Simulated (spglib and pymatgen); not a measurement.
## BeAu: one structure

This cell was written in a non-standard basis with a shifted origin.

```yaml
crystal:
  lattice:
    - [0.00000, 0.00000, 4.68699]
    - [0.00000, -4.68699, 0.00000]
    - [4.68699, -4.68699, 4.68699]
  atoms:
    - { symbol: Au, position: [0.50214, 0.92271, 0.27005] }
    - { symbol: Au, position: [0.61386, 0.72857, 0.96419] }
    - { symbol: Au, position: [0.30800, 0.61685, 0.77005] }
    - { symbol: Au, position: [0.80800, 0.42271, 0.46419] }
    - { symbol: Be, position: [0.30800, 0.23061, 0.46317] }
    - { symbol: Be, position: [0.00010, 0.11481, 0.27107] }
    - { symbol: Be, position: [0.80800, 0.42271, 0.77107] }
    - { symbol: Be, position: [0.11590, 0.92271, 0.96317] }
```

Task: What is the symmetry of this crystal? Give space group, standard cell and sites.

Result: Cubic, point group 23, Pearson symbol cP8; the primitive cell holds 8 atoms. Sites, in one of the equivalent choices of origin:

Space group P2₁3 (No. 198); a = 4.6870 Å, b = 4.6870 Å, c = 4.6870 Å, α = 90.00°, β = 90.00°, γ = 90.00°

```csv
atom,site,symmetry,x,y,z
Be,4a,.3.,0.8460,0.8460,0.8460
Au,4a,.3.,0.1529,0.1529,0.1529
```

The structure is the DFT-relaxed one (GGA, GGA+U or r2SCAN) of Materials Project entry mp-30365. (spglib and pymatgen; tolerance 0.01 Å.)
